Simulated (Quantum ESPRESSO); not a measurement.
# Quick settings and what they miss: MnI2 (P1, 3 atoms in the cell)

Self-consistent single point.

```
CELL_PARAMETERS angstrom
      4.16858     0.00000     0.00000
     -2.08429     3.61010     0.00000
      0.00000     0.00000     7.14620
ATOMIC_POSITIONS crystal
  Mn 0.01545 0.02054 0.00473
  I  0.33804 0.65969 0.23095
  I  0.64651 0.31978 0.76432
```
Moments meant for the start (each program seeds them in its own way; μB, in the order of the atoms Mn I I): 4.0 0.0 0.0.

Level of theory: PBEsol, PseudoDojo standard norm-conserving (PBESOL) pseudopotentials (plane waves; Quantum ESPRESSO).

Base settings: ecutwfc = 100 Ry; occupations = smearing; smearing = gauss; degauss = 0.000734986 Ry; nspin = 2; potentials = {Mn: Mn.upf, I: I.upf}; K_POINTS = automatic 4 4 2 0 0 0; conv_thr = 1e-09 Ry; mixing_beta = 0.3.

Tight run (finer mesh or higher cutoff; not a proven limit): ecutwfc: 100 Ry → 140 Ry; conv_thr: 1e-09 Ry → 7.3e-11 Ry; K_POINTS: automatic 4 4 2 0 0 0 → automatic 6 6 3 0 0 0. It gave top of the valence band (on the code's own zero) 4.27 eV; gap on the k-point mesh 1.19 eV; pressure -1.92 GPa; largest force (vector length) 0.418 eV/Å; size of the cell's spin moment 5.00 μB; site moments (μB, in the program's spheres or projections) Mn 4.43, I 0.09, I 0.09.

Quick runs, as changes from the base:
- A: the base itself
- B: ecutwfc: 100 Ry → 60 Ry; smearing: gauss → cold; degauss: 0.000734986 Ry → 0.0147 Ry; K_POINTS: automatic 4 4 2 0 0 0 → automatic 3 3 3 0 0 0

Gaps are read on each run's own mesh, which may miss the band edges.

The count of work is k-points × plane waves × bands × iterations; it is no time. Core times come from one kind of shared machine and are given to one figure; runs under 30 s give none.

The starting cell comes from a database of computed structures (which also holds hypothetical and non-ambient phases and stackings), without a prior relaxation at this level. Its atoms were displaced at random from the sites of space group no. 164. Spin-orbit coupling is off. With one magnetic atom in the cell only a parallel order is possible.

```csv
run,energy less tight (meV/atom),pressure less tight (GPa),largest miss in a force vector (eV/Å),gap on the mesh less tight (eV),count of work / tight,core time / tight (rough)
A,7.7,0.11,0.007,-0.021,0.18,0.2
B,723.1,-18.08,0.050,0.053,0.065,0.08
```

Among the runs at the tight run's level, the energy misses run from 7.7 to 723.1 meV/atom.

Left out of this page: 4 runs of the series outside the window shown, repeating another row's setting, or not comparable.
